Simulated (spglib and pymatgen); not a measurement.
# MoPO₅ structure problem

Consider the following.

```xyz
14
Lattice="6.2061 0.0000 0.0000 0.0000 6.2061 0.0000 0.0000 0.0000 4.2142" Properties=species:S:1:pos:R:3 pbc="T T T"
Mo     0.0000     3.1031     3.3940
Mo     3.1031     0.0000     0.8202
P      3.1031     3.1031     2.1071
P      0.0000     0.0000     2.1071
O      4.3003     3.4497     2.9896
O      5.8595     1.1972     2.9896
O      1.9058     2.7564     2.9896
O      0.3467     5.0089     2.9896
O      5.0089     5.8595     1.2246
O      3.4497     1.9058     1.2246
O      1.1972     0.3467     1.2246
O      2.7564     4.3003     1.2246
O      3.1031     0.0000     3.3581
O      0.0000     3.1031     0.8561
```

Find the space group, the conventional cell and the occupied Wyckoff positions.

Tetragonal, point group 4/m, Pearson symbol tP14; the primitive cell holds 14 atoms. Sites, in one of the equivalent choices of origin:

Space group P4/n, origin choice 1 (No. 85); a = b = 6.2061 Å, c = 4.2142 Å, α = β = γ = 90.00°

| atom | site | symmetry | x | y | z |
|---|---|---|---|---|---|
| Mo | 2c | 4.. | 0.5000 | 0.0000 | 0.1946 |
| P | 2b | -4.. | 0.5000 | 0.5000 | 0.5000 |
| O | 8g | 1 | 0.1929 | 0.0559 | 0.2906 |
| O | 2c | 4.. | 0.0000 | 0.5000 | 0.2031 |

Structure: Materials Project mp-504818, relaxed with DFT. Worked out with spglib and pymatgen to 0.01 Å.
